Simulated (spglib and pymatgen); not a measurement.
Ba2NdCu3O7: one structure

Space group Pmmm (No. 47); a = 3.8938 Å, b = 3.9585 Å, c = 11.8995 Å, α = 90.00°, β = 90.00°, γ = 90.00°

```tsv
atom	site	symmetry	x	y	z
Ba	2t	mm2	0.5000	0.5000	0.1792
Nd	1h	mmm	0.5000	0.5000	0.5000
Cu	2q	mm2	0.0000	0.0000	0.3472
Cu	1a	mmm	0.0000	0.0000	0.0000
O	2q	mm2	0.0000	0.0000	0.1579
O	2r	mm2	0.0000	0.5000	0.3711
O	2s	mm2	0.5000	0.0000	0.3723
O	1e	mmm	0.0000	0.5000	0.0000
```

Q: List the strongest reflections for neutron radiation (λ = 1.5401 Å).

A: Simulated powder pattern, neutron, λ = 1.5401 Å (kinematic, ideal powder, no thermal factors, coherent scattering alone; the 30 strongest lines at most, above 1 %, up to 2θ = 90°):

```json
[
 {"2θ (°)": "7.42", "d (Å)": "11.899", "I/Imax (%)": "32", "hkl": "(001)"},
 {"2θ (°)": "22.81", "d (Å)": "3.894", "I/Imax (%)": "26", "hkl": "(100)"},
 {"2θ (°)": "24.02", "d (Å)": "3.701", "I/Imax (%)": "19", "hkl": "(101)"},
 {"2θ (°)": "30.00", "d (Å)": "2.975", "I/Imax (%)": "17", "hkl": "(004)"},
 {"2θ (°)": "31.90", "d (Å)": "2.802", "I/Imax (%)": "27", "hkl": "(013)"},
 {"2θ (°)": "32.18", "d (Å)": "2.779", "I/Imax (%)": "63", "hkl": "(103)"},
 {"2θ (°)": "32.21", "d (Å)": "2.776", "I/Imax (%)": "29", "hkl": "(110)"},
 {"2θ (°)": "37.76", "d (Å)": "2.380", "I/Imax (%)": "17", "hkl": "(005)"},
 {"2θ (°)": "37.79", "d (Å)": "2.378", "I/Imax (%)": "21", "hkl": "(014)"},
 {"2θ (°)": "39.58", "d (Å)": "2.274", "I/Imax (%)": "62", "hkl": "(113)"},
 {"2θ (°)": "45.69", "d (Å)": "1.983", "I/Imax (%)": "46", "hkl": "(006)"},
 {"2θ (°)": "45.79", "d (Å)": "1.979", "I/Imax (%)": "92", "hkl": "(020)"},
 {"2θ (°)": "46.60", "d (Å)": "1.947", "I/Imax (%)": "89", "hkl": "(200)"},
 {"2θ (°)": "57.00", "d (Å)": "1.614", "I/Imax (%)": "62", "hkl": "(116)"},
 {"2θ (°)": "57.07", "d (Å)": "1.612", "I/Imax (%)": "46", "hkl": "(123)"},
 {"2θ (°)": "57.58", "d (Å)": "1.599", "I/Imax (%)": "20", "hkl": "(213)"},
 {"2θ (°)": "60.80", "d (Å)": "1.522", "I/Imax (%)": "16", "hkl": "(025)"},
 {"2θ (°)": "61.46", "d (Å)": "1.507", "I/Imax (%)": "15", "hkl": "(205)"},
 {"2θ (°)": "61.48", "d (Å)": "1.506", "I/Imax (%)": "19", "hkl": "(214)"},
 {"2θ (°)": "66.69", "d (Å)": "1.401", "I/Imax (%)": "50", "hkl": "(026)"},
 {"2θ (°)": "67.32", "d (Å)": "1.389", "I/Imax (%)": "50", "hkl": "(206)"},
 {"2θ (°)": "67.39", "d (Å)": "1.388", "I/Imax (%)": "100", "hkl": "(220)"},
 {"2θ (°)": "75.91", "d (Å)": "1.252", "I/Imax (%)": "18", "hkl": "(109)+(033)"},
 {"2θ (°)": "77.25", "d (Å)": "1.234", "I/Imax (%)": "15", "hkl": "(303)"},
 {"2θ (°)": "79.92", "d (Å)": "1.199", "I/Imax (%)": "22", "hkl": "(225)"},
 {"2θ (°)": "80.49", "d (Å)": "1.192", "I/Imax (%)": "21", "hkl": "(133)"},
 {"2θ (°)": "80.72", "d (Å)": "1.189", "I/Imax (%)": "16", "hkl": "(028)"},
 {"2θ (°)": "81.31", "d (Å)": "1.182", "I/Imax (%)": "16", "hkl": "(208)"},
 {"2θ (°)": "81.67", "d (Å)": "1.178", "I/Imax (%)": "21", "hkl": "(313)"},
 {"2θ (°)": "85.25", "d (Å)": "1.137", "I/Imax (%)": "75", "hkl": "(226)"}
]
```

Coordinates from mp-22719 of the Materials Project (computed, not measured). By spglib and pymatgen, symprec 0.01 Å.
